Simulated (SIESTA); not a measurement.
SIESTA 5.4.2, DFT, PBE, numerical atomic orbitals DZP, PseudoDojo PBE standard norm-conserving (rewritten from UPF to PSML): LiNbO3, atoms displaced (from the phase in space group 167, mp-552588) (Li2O6Nb2), 10 atoms. Basis and mesh were picked for this test and aren't claimed converged.

```json
{
  "cell": "5.54, 5.54, 5.54 Å; 56.8, 56.8, 56.8°",
  "distance_to_the_nearest_atom": "1.94 to 2.03 Å",
  "task": "scf",
  "k mesh": "4×4×4",
  "PAO.BasisSize": "DZP",
  "PAO.EnergyShift": "0.01 Ry",
  "MeshCutoff": "300 Ry",
  "ElectronicTemperature": "300 K",
  "MaxSCFIterations": "200",
  "SCF.DM.Tolerance": "0.0001",
  "PAO.Polarization.NonPerturbative": "true",
  "Diag.ParallelOverK": "true",
  "SolutionMethod": "diagon (default)",
  "Diag.Algorithm": "Divide-and-Conquer (default)",
  "SCF.H.Tolerance": "0.001 eV (default)",
  "k-points": "44",
  "basis_orbitals": "128",
  "electrons": "68",
  "real_space_mesh": "50×50×50"
}
```

Settings of this run: SCF.Mixer.Method = Pulay, SCF.Mixer.Weight = 0.01, SCF.Mixer.History = 6, SCF.Mixer.Variant = stable, SCF.Mix.First = true, SCF.Mix = Hamiltonian; 2 ranks.

| iteration | FreeEng (eV) | dDmax | dHmax (eV) |
|---|---|---|---|
| 1 | -6455.958763 | 0.707313 | 19.121485 |
| 2 | -6457.390454 | 0.010026 | 18.743123 |
| 3 | -6484.132939 | 0.543464 | 5.207669 |
| 4 | -6475.010342 | 0.390451 | 13.018037 |
| 5 | -6484.562513 | 0.125443 | 6.982574 |
| 6 | -6488.717651 | 0.113017 | 2.292607 |
| 7 | -6488.604608 | 0.062857 | 1.903005 |
| 8 | -6488.841053 | 0.018843 | 1.253815 |
| 9 | -6488.938710 | 0.010841 | 0.636360 |
| 10 | -6488.969085 | 0.010024 | 0.177028 |
| 11 | -6488.841786 | 0.023231 | 1.210175 |
| 12 | -6488.972945 | 0.024901 | 0.080329 |
| 13 | -6488.973202 | 0.005898 | 0.066786 |
| 14 | -6488.973635 | 0.001252 | 0.005632 |
| 15 | -6488.973621 | 0.000389 | 0.012721 |
| 16 | -6488.973637 | 0.000244 | 0.004674 |
| 17 | -6488.973638 | 0.000075 | 0.005669 |
| 18 | -6488.973640 | 0.000233 | 0.007398 |
| 19 | -6488.973640 | 0.000021 | 0.006996 |
| 20 | -6488.973644 | 0.000333 | 0.002470 |
| 21 | -6488.973644 | 0.000018 | 0.002320 |
| 22 | -6488.973644 | 0.000062 | 0.002641 |
| 23 | -6488.973645 | 0.000197 | 0.003469 |
| 24 | -6488.973645 | 0.000013 | 0.003547 |
| 25 | -6488.973645 | 0.000081 | 0.002818 |
| 26 | -6488.973645 | 0.000007 | 0.002648 |
| 27 | -6488.973645 | 0.000069 | 0.000902 |

It converged after 27 SCF iterations.

**Question.** The cycle is slow. Which setting should be changed?

**Answer.** One answer among several that fit: SCF.Mixer.Weight = 0.35 (11 SCF iterations) or SCF.Mixer.Weight = 0.25 (12 SCF iterations) or SCF.Mixer.Weight = 0.5 (12 SCF iterations) or SCF.Mixer.Weight = 0.8 (13 SCF iterations) or SCF.Mixer.Weight = 0.15 (14 SCF iterations), all else kept. The other changes of this size gave: SCF.Mixer.Weight = 0.02 (24). The first change moves the result by: energy equal as printed, forces (largest component) 0.27 meV/Å, pressure under 0.001 GPa. Counts are of single runs.
